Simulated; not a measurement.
# H-terminated Ge(111) films: ionisation potential against thickness (PBEsol, PAW set soft_1)

How thick must H-terminated Ge(111) films be for steady band edges?

All values are computed: unnamed code, PBEsol, plane waves, PAW set soft_1, scalar-relativistic unless marked; slabs or sheets with vacuum, the vacuum level from the planar mean of the electrostatic potential. 1×1 cells on a fixed bulk lattice, relaxed; L is the slab's thickness including one mean plane spacing.

| L (Å) | planes | ionisation potential (eV) | affinity (eV) | gap (eV) |
| --- | --- | --- | --- | --- |
| 5.6 | 4 | 4.55 | 3.83 | 0.72 |
| 8.9 | 6 | 4.40 | 3.92 | 0.48 |
| 12.1 | 8 | 4.33 | 3.96 | 0.37 |
| 15.4 | ? | ? | ? | ? |
| 21.9 | 14 | 4.23 | 4.01 | 0.22 |
| 28.5 | 18 | 4.21 | 4.02 | 0.19 |

**Fit.** The values drift one way, so interpolate between the two neighbouring rows in 1/L. The withheld thickness lies (1/12.1 − 1/15.4) / (1/12.1 − 1/21.9) = 0.48 of the way from the thinner to the thicker. The gap goes from 0.72 to 0.19 eV, closing as confinement weakens.

**The withheld row.** The prediction is 4.33 + 0.48 × (4.23 − 4.33) = 4.28 eV. The run gave planes 10, ionisation potential 4.28 eV, affinity 3.98 eV, gap 0.30 eV. The miss in ionisation potential is +0.00 eV, small against the step between those rows. The mean of the shown rows would have missed by -0.06 eV.

Kohn–Sham gaps are too small, so the affinities are too large and the ionisation potentials usually too small; differences between like compounds are more trustworthy than the values.

Measured cost of this study's runs, whether or not they are used above (PBEsol, k-mesh 6×6×1, cutoff 420 eV), on shared hosts:

| run | formula | atoms | hardware | wall time |
| --- | --- | --- | --- | --- |
| relaxation of atoms | Ge2H | 6 | 4 threads of AMD EPYC (Zen 3) | 14 s |
| SCF, states at listed k-points and DOS | Ge2H | 6 | 4 threads of AMD EPYC (Zen 3) | 17 s |
| relaxation of atoms | Ge3H | 8 | 4 threads of AMD EPYC (Zen 3) | 18 s |
| SCF, states at listed k-points and DOS | Ge3H | 8 | 4 threads of AMD EPYC (Zen 3) | 28 s |
| relaxation of atoms | Ge4H | 10 | 4 threads of Arm Neoverse V1 | 8.2 s |
| SCF, states at listed k-points and DOS | Ge4H | 10 | 4 threads of Arm Neoverse V1 | 20 s |
| relaxation of atoms | Ge5H | 12 | 4 threads of Arm Neoverse V1 | 12 s |
| SCF, states at listed k-points and DOS | Ge5H | 12 | 4 threads of Arm Neoverse V1 | 25 s |
| relaxation of atoms | Ge7H | 16 | 4 threads of Arm Neoverse V2 | 19 s |
| SCF, states at listed k-points and DOS | Ge7H | 16 | 4 threads of Arm Neoverse V2 | 42 s |
| relaxation of atoms | Ge9H | 20 | 4 threads of Intel Xeon Platinum 8375C at 2.90GHz (Ice Lake) | 24 s |
| SCF, states at listed k-points and DOS | Ge9H | 20 | 4 threads of Intel Xeon Platinum 8375C at 2.90GHz (Ice Lake) | 43 s |
